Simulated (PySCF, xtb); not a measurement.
Al2(mu-Cl)2(H)4 (Al2Cl2H4), SMILES [AlH2][Cl].[AlH2][Cl] (of the two monomers; the molecule is their bridged dimer), neutral, multiplicity 1.

Harmonic wavenumbers (cm⁻¹) from xtb with GFN2-xTB at its own minimum, in rising order: 89, 177, 254, 330, 363, 363, 377, 377, 405, 433, 514, 666, 744, 764, 1806, 1806, 1821, 1830.

Problem. What does PBE0-D3(BJ)/def2-SVP (PySCF 2.14.0) give at its own minimum? (Estimate from the structure and the level; the computed values follow.)

Solution. 39, 196, 263, 356, 362, 372, 435, 439, 464, 494, 621, 714, 735, 758, 1975, 1981, 1996, 1999. Paired by order, the mean absolute difference is 67 cm⁻¹ and the zero-point energies are 18.8 and 20.3 kcal/mol.
